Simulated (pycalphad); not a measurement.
Computed with pycalphad from the COST 507 light-alloy database (1999), at 1 atm. The database dates from 1999; later assessments differ in places, in temperatures and in the compounds included. Amounts are mole fractions of atoms.

Q: Compare equilibrium and Scheil-Gulliver solidification of Sn-6.74Zn-78.05Al (wt.%).

A: Both start at the liquidus, 626 °C. In full equilibrium the last liquid goes at 208 °C (range 418 K), and at 177 °C the alloy holds FCC_A1 + BCT_A5. With no diffusion in the solid (Scheil-Gulliver, steps of 2 K) the liquid lasts to an invariant point at 197 °C (range 429 K), where the last 0.05 of it freezes; the solid then holds FCC_A1 0.95, BCT_A5 0.04, HCP_ZN 0.01.

```csv
"last step ahead of the change, T (°C)",liquid left there,liquid composition there (wt.%),solids forming below it
626,1.00,"6.7 Zn, 78.1 Al",FCC_A1
255,0.06,"16.5 Zn, 0.78 Al",FCC_A1 + HCP_ZN
197,0.05,"7.9 Zn, 0.29 Al",BCT_A5 + FCC_A1 + HCP_ZN
```
Solids once formed stay as they are in this model, so peritectic reactions do not proceed; the changes are located to one step.

FCC_A1 is fcc; HCP_ZN is hcp (Zn); BCT_A5 is bct (Sn).
